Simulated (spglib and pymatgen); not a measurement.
Simulated powder pattern, Cu Kα1, λ = 1.54056 Å (kinematic, ideal powder, no thermal factors, no anomalous dispersion; the 14 strongest lines at most, above 1 %, up to 2θ = 90°):

```
2θ (°)  I/Imax (%)
------  ----------
22.09           23
23.87           27
32.75          100
34.01           46
40.93           30
45.06           11
48.87           26
51.62           15
54.24          9.2
57.64           21
60.08           37
68.64           13
73.82           11
75.29          8.1
```

Which structure gives this pattern?
A. CoBiO3, P4mm (No. 99), a = b = 3.7244 Å, c = 4.0208 Å, α = β = γ = 90.00°
B. Co(PtO2)3, Cmmm (No. 65), a = 7.0569 Å, b = 9.9306 Å, c = 3.1949 Å, α = β = γ = 90.00°
C. NaCoO2, P6₃/mmc (No. 194), a = b = 2.8772 Å, c = 10.3899 Å, α = β = 90.00°, γ = 120.00°
D. VBiO4, I4₁/a, origin choice 1 (No. 88), a = b = 5.1221 Å, c = 11.5921 Å, α = β = γ = 90.00°

A, CoBiO3, P4mm (No. 99), a = b = 3.7244 Å, c = 4.0208 Å, α = β = γ = 90.00°

Other candidates: VBiO4, DFT-relaxed, Materials Project mp-23044; NaCoO2, DFT-relaxed, Materials Project mp-867515; Co(PtO2)3, DFT-relaxed, Materials Project mp-19238.

Structure: Materials Project mp-545522, relaxed with DFT. Worked out with spglib and pymatgen to 0.01 Å.
